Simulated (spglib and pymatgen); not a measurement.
```cif
data_H16Al2Cs2N8
_chemical_formula_sum 'Cs2 Al2 H16 N8'
_space_group_name_H-M_alt 'P4/n :1'
_space_group_IT_number 85
_space_group_name_Hall 'P 4ab -1ab'
_cell_length_a 7.50608
_cell_length_b 7.50608
_cell_length_c 5.26209
_cell_angle_alpha 90.000
_cell_angle_beta 90.000
_cell_angle_gamma 90.000
loop_
_space_group_symop_operation_xyz
  'x, y, z'
  '-y+1/2, x+1/2, z'
  '-x, -y, z'
  'y+1/2, -x+1/2, z'
  '-x+1/2, -y+1/2, -z'
  'y, -x, -z'
  'x+1/2, y+1/2, -z'
  '-y, x, -z'
loop_
_atom_site_label
_atom_site_type_symbol
_atom_site_symmetry_multiplicity
_atom_site_Wyckoff_symbol
_atom_site_fract_x
_atom_site_fract_y
_atom_site_fract_z
_atom_site_occupancy
Cs1 Cs 2 c 0.50000 0.00000 0.24549 1
Al1 Al 2 a 0.00000 0.00000 0.00000 1
H1 H 8 g 0.17763 0.02339 0.59941 1
H2 H 8 g 0.22146 0.34048 0.20142 1
N1 N 8 g 0.32992 0.41912 0.22640 1
```

Task: Compute the powder pattern for Mo Kα radiation (λ = 0.71073 Å).

Result: Simulated powder pattern, Mo Kα, λ = 0.71073 Å (kinematic, ideal powder, no thermal factors, no anomalous dispersion; the 30 strongest lines at most, above 1 %, up to 2θ = 45°):

```
2θ (°)  d (Å)  I/Imax (%)          hkl
------  -----  ----------  -----------
7.68    5.308          23        (110)
9.46    4.309          72        (101)
10.87   3.753          47        (200)
14.43   2.830         100  (211)+(121)
15.39   2.654          17        (220)
15.52   2.631          10        (002)
17.22   2.374          21  (130)+(310)
17.34   2.357          23        (112)
18.10   2.260          12        (301)
18.99   2.154         9.4        (202)
21.16   1.936          19  (231)+(321)
21.83   1.877         6.2        (400)
21.93   1.868         5.5        (222)
23.27   1.762          33  (132)+(312)
23.84   1.720          18  (411)+(141)
24.02   1.708         7.3        (103)
24.45   1.678          12  (420)+(240)
26.43   1.555          15  (213)+(123)
28.02   1.468         7.9        (332)
28.50   1.444          19  (341)+(501)
29.09   1.415         6.5  (422)+(242)
30.58   1.347         8.1  (521)+(251)
30.72   1.341         6.9  (233)+(323)
32.12   1.285          10  (152)+(512)
32.68   1.263         6.7  (413)+(143)
35.80   1.156         5.8  (352)+(532)
36.31   1.141         8.6  (343)+(503)
37.89   1.094         5.2  (631)+(361)
40.15   1.035         5.0  (424)+(244)
42.32   0.984         6.6  (552)+(712)
```

The structure is the DFT-relaxed one (GGA, GGA+U or r2SCAN) of Materials Project entry mp-634446. Worked out with spglib and pymatgen to 0.01 Å.
